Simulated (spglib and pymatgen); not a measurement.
```cif
data_Cs6F14Mn2
_chemical_formula_sum 'Cs6 Mn2 F14'
_space_group_name_H-M_alt 'P4/mbm'
_space_group_IT_number 127
_space_group_name_Hall '-P 4 2ab'
_cell_length_a 8.34322
_cell_length_b 8.34322
_cell_length_c 6.21806
_cell_angle_alpha 90.000
_cell_angle_beta 90.000
_cell_angle_gamma 90.000
loop_
_atom_site_label
_atom_site_type_symbol
_atom_site_symmetry_multiplicity
_atom_site_Wyckoff_symbol
_atom_site_fract_x
_atom_site_fract_y
_atom_site_fract_z
_atom_site_occupancy
Cs1 Cs 4 h 0.30829 0.19171 0.50000 1
Cs2 Cs 2 a 0.00000 0.00000 0.00000 1
Mn1 Mn 2 d 0.00000 0.50000 0.00000 1
F1 F 8 k 0.10810 0.39190 0.20800 1
F2 F 2 b 0.50000 0.50000 0.50000 1
F3 F 4 g 0.34615 0.15385 0.00000 1
```

**Question.** Treat the ions as point charges Cs +1, Mn +4, F -1: what are the Madelung potentials and the lattice sum per formula unit?

**Answer.** Ewald energy -136.16 eV per Cs3MnF7 (-13138 kJ/mol). Potentials: Cs (4h) -9.12 V, Cs (2a) -8.66 V, Mn (2d) -38.84 V, F (8k) 13.82 V, F (2b) 7.03 V, F (4g) 13.87 V (zero of potential: the cell average). This is the point-charge term alone, without repulsion, polarisation or covalency.

Coordinates from mp-17040 of the Materials Project (computed, not measured). (spglib and pymatgen; tolerance 0.01 Å.)
